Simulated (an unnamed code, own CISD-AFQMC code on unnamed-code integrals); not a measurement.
HAlCl, SMILES `[AlH-][Cl]` (excited triplet) (charge -1, multiplicity 3). This triplet is an excited state, 1.12 eV above the relaxed singlet at the level composite: frozen-core CCSD(T) with HF/aug-cc-pVQZ and the correlation energy extrapolated as X^-3 from aug-cc-pVTZ and aug-cc-pVQZ, plus CCSDT(Q) minus CCSD(T) in aug-cc-pVDZ // B3LYP-D3(BJ)/def2-TZVPD (unnamed code).

Z-matrix (Å, degrees):
```
Al
H 1 1.6158
Cl 1 2.2534 2 113.50
```
Charge -1, spin multiplicity 3.

Frozen-core energies in aug-cc-pVDZ from the unnamed code at a geometry from B3LYP-D3(BJ)/def2-TZVPD; the HF reference has <S^2> = 2.00 and the T1 diagnostic is 0.016.

| level | energy (Ha) |
|---|---|
| HF | -702.04837 |
| MP2 | -702.25145 |
| CCSD | -702.27640 |

Estimate the energies of CCSD(T), CCSDT, phaseless AFQMC, CISD trial (own CISD-AFQMC code on the unnamed code integrals; ±0.19 mHa) and CCSDT(Q), and give each level's difference from CCSDT(Q).


```json
[
 {"level": "MP2", "energy (Ha)": "-702.25145", "difference from CCSDT(Q) (mHa)": "32.54"},
 {"level": "CCSD", "energy (Ha)": "-702.27640", "difference from CCSDT(Q) (mHa)": "7.59"},
 {"level": "CCSD(T)", "energy (Ha)": "-702.28267", "difference from CCSDT(Q) (mHa)": "1.32"},
 {"level": "CCSDT", "energy (Ha)": "-702.28353", "difference from CCSDT(Q) (mHa)": "0.46"},
 {"level": "phaseless AFQMC, CISD trial (own CISD-AFQMC code on the unnamed code integrals; ±0.19 mHa)", "energy (Ha)": "-702.28345", "difference from CCSDT(Q) (mHa)": "0.54"},
 {"level": "CCSDT(Q)", "energy (Ha)": "-702.28399", "difference from CCSDT(Q) (mHa)": "0.00"}
]
```
